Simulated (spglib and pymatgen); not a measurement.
Space group I4/mmm (No. 139); a = 4.1629 Å, b = 4.1629 Å, c = 10.1663 Å, α = 90.00°, β = 90.00°, γ = 90.00°

```json
[
 {"atom": "Pr", "site": "2a", "symmetry": "4/mmm", "x": "0.0000", "y": "0.0000", "z": "0.0000"},
 {"atom": "Cu", "site": "4d", "symmetry": "-4m2", "x": "0.0000", "y": "0.5000", "z": "0.2500"},
 {"atom": "Ge", "site": "4e", "symmetry": "4mm", "x": "0.0000", "y": "0.0000", "z": "0.3755"}
]
```

Problem. List the strongest reflections for Cu Kα radiation (λ = 1.54184 Å).

Solution. Simulated powder pattern, Cu Kα, λ = 1.54184 Å (kinematic, ideal powder, no thermal factors, no anomalous dispersion; the 30 strongest lines at most, above 1 %, up to 2θ = 90°):

| 2θ (°) | d (Å) | I/Imax (%) | hkl |
|---|---|---|---|
| 23.09 | 3.852 | 3.9 | (101) |
| 30.37 | 2.944 | 22 | (110) |
| 34.12 | 2.628 | 84 | (103) |
| 35.23 | 2.547 | 100 | (112) |
| 35.31 | 2.542 | 5.2 | (004) |
| 43.48 | 2.081 | 65 | (200) |
| 47.25 | 1.924 | 12 | (114) |
| 49.79 | 1.831 | 1.1 | (211) |
| 49.92 | 1.827 | 29 | (105) |
| 56.39 | 1.632 | 39 | (213) |
| 57.21 | 1.610 | 4.8 | (204) |
| 63.17 | 1.472 | 20 | (220) |
| 63.33 | 1.468 | 17 | (116) |
| 68.31 | 1.373 | 22 | (215) |
| 71.69 | 1.316 | 4.0 | (310) |
| 73.79 | 1.284 | 8.7 | (303) |
| 74.45 | 1.274 | 21 | (312) |
| 74.50 | 1.274 | 2.1 | (224) |
| 74.70 | 1.271 | 6.1 | (008) |
| 82.53 | 1.169 | 3.9 | (314) |
| 82.72 | 1.167 | 2.8 | (118) |
| 84.54 | 1.146 | 6.3 | (305) |
| 89.72 | 1.093 | 11 | (323) |

The structure is the DFT-relaxed one (GGA, GGA+U or r2SCAN) of Materials Project entry mp-4924. Worked out with spglib and pymatgen to 0.01 Å.
